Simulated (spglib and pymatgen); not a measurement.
A powder of Li6ZnO4 is tetragonal.

Simulated powder pattern, Ag Kα, λ = 0.560885 Å (kinematic, ideal powder, no thermal factors, no anomalous dispersion; the 18 strongest lines at most, above 1 %, up to 2θ = 30°):

```csv
2θ (°),I/Imax (%)
7.02,44
8.57,100
9.93,25
12.15,33
13.13,58
15.66,18
15.73,16
16.49,28
17.18,11
19.29,14
19.88,43
19.94,22
21.11,10
21.74,16
23.86,18
25.98,14
26.44,6.9
27.88,8.1
```

Problem. Index the lines and give the lattice centring and cell parameters.

Solution. Centring P, a = b = 6.479 Å, c = 4.607 Å, α = β = γ = 90.00°. Lines: 7.02° (110), 8.57° (101), 9.93° (200), 12.15° (201), 13.13° (211), 15.66° (112), 15.73° (310), 16.49° (301), 17.18° (202), 19.29° (321), 19.88° (222), 19.94° (400), 21.11° (312), 21.74° (411), 23.86° (213), 25.98° (431)+(501), 26.44° (422), 27.88° (521). The structure behind the pattern has space group P4₂/nmc, origin choice 1 (No. 137); the lines alone need not fix it.

Coordinates from mp-14495 of the Materials Project (computed, not measured). By spglib and pymatgen, symprec 0.01 Å.
